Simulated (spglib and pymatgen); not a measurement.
**K(SiPd)4 in I4**

Space group I4 (No. 79); a = b = 8.3940 Å, c = 4.5903 Å, α = β = γ = 90.00°

```csv
atom,site,symmetry,x,y,z
K,2a,4..,0.0000,0.0000,0.6573
Si,8c,1,0.3894,0.1116,0.4997
Pd,8c,1,0.1810,0.3258,0.4998
```

Q: Generate every atomic position in the conventional cell.

A: 18 atoms, in fractional coordinates:

```csv
atom,x,y,z
K,0.0000,0.0000,0.6573
K,0.5000,0.5000,0.1573
Si,0.1106,0.3884,0.9997
Si,0.1116,0.6106,0.4997
Si,0.3884,0.8894,0.9997
Si,0.3894,0.1116,0.4997
Si,0.6106,0.8884,0.4997
Si,0.6116,0.1106,0.9997
Si,0.8884,0.3894,0.4997
Si,0.8894,0.6116,0.9997
Pd,0.1742,0.6810,0.9998
Pd,0.1810,0.3258,0.4998
Pd,0.3190,0.1742,0.9998
Pd,0.3258,0.8190,0.4998
Pd,0.6742,0.1810,0.4998
Pd,0.6810,0.8258,0.9998
Pd,0.8190,0.6742,0.4998
Pd,0.8258,0.3190,0.9998
```

The structure is the DFT-relaxed one (GGA, GGA+U or r2SCAN) of Materials Project entry mp-1223845. Worked out with spglib and pymatgen to 0.01 Å.
